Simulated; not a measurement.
# Te2Mo: one structure

An unreduced description of a crystal follows.

```
Te2Mo
1.0
   -3.55670     0.00000     0.00000
    1.77835    -1.02673    15.76681
    0.00000     2.05346    -7.88341
Mo Te
1 2
Direct
  0.35139   0.77302   0.64923
  0.94161   0.95346   0.23945
  0.09448   0.25922   0.39233
```

**Question.** Determine the space group and list the independent atoms.

**Answer.** Trigonal, point group 3m, Pearson symbol hR3; the primitive cell holds 3 atoms. Sites, in one of the equivalent choices of origin:

Space group R3m, hexagonal axes (No. 160); a = b = 3.557 Å, c = 23.650 Å, α = β = 90.00°, γ = 120.00°

```csv
atom,site,symmetry,x,y,z
Mo,3a,3m,0.0000,0.0000,0.0000
Te,3a,3m,0.0000,0.0000,0.2569
Te,3a,3m,0.0000,0.0000,0.4098
```

Relaxed structure: PBE, not spin-polarised, no dispersion term. These elements were put into this structure type; it need not be a real phase. Analysis: spglib and pymatgen, 0.01 Å.
